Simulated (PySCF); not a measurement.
A run for PySCF: R-B3LYP/6-311+G** on C2H8BN (SMILES BN(C)C), a point of a torsion scan.

```python
from pyscf import gto, scf, dft, mp
from pyscf.data.elements import chemcore

mol = gto.M(
    atom='''
    B    -0.80200327    1.25495462    0.52340319
    N    -0.10898721    0.15115289    0.07772232
    C     1.32945705    0.01389059    0.15851506
    C    -0.72717684   -1.00778709   -0.52487597
    H    -1.96726380    1.28733338    0.40377451
    H    -0.21274902    2.14091445    1.01450373
    H     1.79696777    0.23698758   -0.80695106
    H     1.60454200   -1.00097197    0.45532615
    H     1.72578581    0.71359745    0.89078265
    H    -1.79942069   -0.85404818   -0.60831613
    H    -0.31754383   -1.18738330   -1.52462469
    H    -0.54490743   -1.90143869    0.08166146
    ''',
    basis='6-311+g**',
    charge=0, spin=0, verbose=3, max_memory=1800)
mf = dft.RKS(mol, xc='b3lyp')
mf.conv_tol = 1e-8
mf.max_cycle = 100
mf.kernel()
if not mf.converged:
    mf = mf.newton().run(mf.mo_coeff, mf.mo_occ)
```

It printed:

```
converged SCF energy = -160.702697534416
```

Self-consistency was reached.

Cost: around 50 core-seconds (rough).
